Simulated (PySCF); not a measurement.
Gas-phase reaction: C2H2 (acetylene) + 2 CH4 ⇌ C4H10 (isobutane)

Energies from PySCF, thermal terms from the rigid-rotor harmonic-oscillator model, ideal gas at 1 bar. The comparison is the NASA 1993 polynomial table, which mixes measured and estimated data. † marks an energy on the PBE0/def2-TZVP geometry and frequencies. MP2 and CCSD(T) freeze the core. All species are closed-shell singlets. MP2 isn't extrapolated to the basis-set limit. CCSD(T) isn't extrapolated to the basis-set limit.

MP2/def2-SVP† gives ΔH°(298 K) = -238.8 kJ.

Problem. What does CCSD(T)/def2-SVP† give, and where does the table lie?

Solution. CCSD(T)/def2-SVP†: -233.5 kJ. Table: -214.0 kJ.
